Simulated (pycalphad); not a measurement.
**Phase fractions of Al-1.166Mg-16.37Mn (wt.%)**

Source of the numbers: pycalphad with the COST 507 light-alloy database (1999); pressure 1 atm. These are 1990s assessments: newer ones move some temperatures and phases. Amounts are mole fractions of atoms. Diffusion is slow at the low end, where real alloys seldom reach equilibrium.

```json
[
 {"T (°C)": "902", "liquid": "1.000", "AL4MN": "-", "AL6MN": "-", "fcc": "-", "ALMG_BETA": "-", "AL12MN": "-"},
 {"T (°C)": "852", "liquid": "0.867", "AL4MN": "0.133", "AL6MN": "-", "fcc": "-", "ALMG_BETA": "-", "AL12MN": "-"},
 {"T (°C)": "802", "liquid": "0.732", "AL4MN": "0.268", "AL6MN": "-", "fcc": "-", "ALMG_BETA": "-", "AL12MN": "-"},
 {"T (°C)": "752", "liquid": "0.661", "AL4MN": "0.339", "AL6MN": "-", "fcc": "-", "ALMG_BETA": "-", "AL12MN": "-"},
 {"T (°C)": "702", "liquid": "0.620", "AL4MN": "0.380", "AL6MN": "-", "fcc": "-", "ALMG_BETA": "-", "AL12MN": "-"},
 {"T (°C)": "652", "liquid": "0.409", "AL4MN": "-", "AL6MN": "0.591", "fcc": "-", "ALMG_BETA": "-", "AL12MN": "-"},
 {"T (°C)": "602", "liquid": "-", "AL4MN": "-", "AL6MN": "0.604", "fcc": "0.396", "ALMG_BETA": "-", "AL12MN": "-"},
 {"T (°C)": "552", "liquid": "-", "AL4MN": "-", "AL6MN": "0.608", "fcc": "0.392", "ALMG_BETA": "-", "AL12MN": "-"},
 {"T (°C)": "502", "liquid": "-", "AL4MN": "-", "AL6MN": "0.611", "fcc": "0.389", "ALMG_BETA": "-", "AL12MN": "-"},
 {"T (°C)": "452", "liquid": "-", "AL4MN": "-", "AL6MN": "…", "fcc": "…", "ALMG_BETA": "-", "AL12MN": "-"},
 {"T (°C)": "402", "liquid": "-", "AL4MN": "-", "AL6MN": "0.613", "fcc": "0.387", "ALMG_BETA": "-", "AL12MN": "-"},
 {"T (°C)": "352", "liquid": "-", "AL4MN": "-", "AL6MN": "0.613", "fcc": "0.387", "ALMG_BETA": "-", "AL12MN": "-"},
 {"T (°C)": "302", "liquid": "-", "AL4MN": "-", "AL6MN": "0.613", "fcc": "0.387", "ALMG_BETA": "-", "AL12MN": "-"},
 {"T (°C)": "252", "liquid": "-", "AL4MN": "-", "AL6MN": "0.613", "fcc": "0.387", "ALMG_BETA": "-", "AL12MN": "-"},
 {"T (°C)": "202", "liquid": "-", "AL4MN": "-", "AL6MN": "0.613", "fcc": "0.387", "ALMG_BETA": "-", "AL12MN": "-"},
 {"T (°C)": "152", "liquid": "-", "AL4MN": "-", "AL6MN": "0.204", "fcc": "-", "ALMG_BETA": "0.036", "AL12MN": "0.759"},
 {"T (°C)": "102", "liquid": "-", "AL4MN": "-", "AL6MN": "0.204", "fcc": "-", "ALMG_BETA": "0.036", "AL12MN": "0.759"}
]
```

Question: Some entries are withheld; supply them.

Answer: 
- 452, AL6MN: 0.612
- 452, fcc: 0.388

Database names, with the compositions (at.%) that they take in these runs: AL4MN: Al 80 Mn 20; AL6MN: Al 86 Mn 14; ALMG_BETA: Al 61 Mg 39; AL12MN: Al 92 Mn 8.
